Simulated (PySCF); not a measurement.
Gas-phase reaction: SiHCl₂ + (H₂SiO)₃ = 2 SiHCl + Si₂H₅ + 3 O

Method: PySCF energies (xtb for GFN2) plus ideal-gas RRHO corrections (1 bar). † marks an energy on the PBE0/def2-TZVP geometry and frequencies; other levels use their own. CCSD(T) freezes the core. 6-31G* has spherical d functions here. Open shells (unrestricted): SiHCl₂ (multiplicity 2), Si₂H₅ (multiplicity 2), O (multiplicity 3, electronic degeneracy 9); the rest are closed-shell singlets. GFN2 has no spin-polarisation term. Spin-orbit splitting is ignored; it lowers the true energy and changes the entropy of O. SiHCl₂, (H₂SiO)₃, SiHCl, Si₂H₅: computed as isolated molecules; such fragments, hydroxides, amides, oligomers or adducts are transient or little studied in the gas. CCSD(T) isn't extrapolated to the basis-set limit. The harmonic model lacks anharmonicity and excited electronic states, which grow with temperature; levels with a mode under 35 cm⁻¹ are left out. Internal rotation in Si₂H₅ is treated as a harmonic vibration of one conformer, which makes the entropy rough. Soft modes under 120 cm⁻¹ make the harmonic entropy rough for (H₂SiO)₃.

```
level               ΔE electronic, kJ  ΔH°(298 K), kJ  ΔS°(298 K), J/K  ΔG°(600 K), kJ
------------------  -----------------  --------------  ---------------  --------------
CCSD(T)/def2-SVP†                2214            2168              632            1786
GFN2-xTB                         3595            3554              629            3176
HF/6-31G*                        1725            1675              637            1289
M06-2X/def2-TZVP†                2509            2463              632            2081
PBE0/def2-TZVP                   2405            2360              632            1978
ωB97X-V/def2-TZVP†               2474            2429              632            2046
```
ΔH° is lowest at HF/6-31G* and highest at GFN2-xTB. No reference value is set beside these.
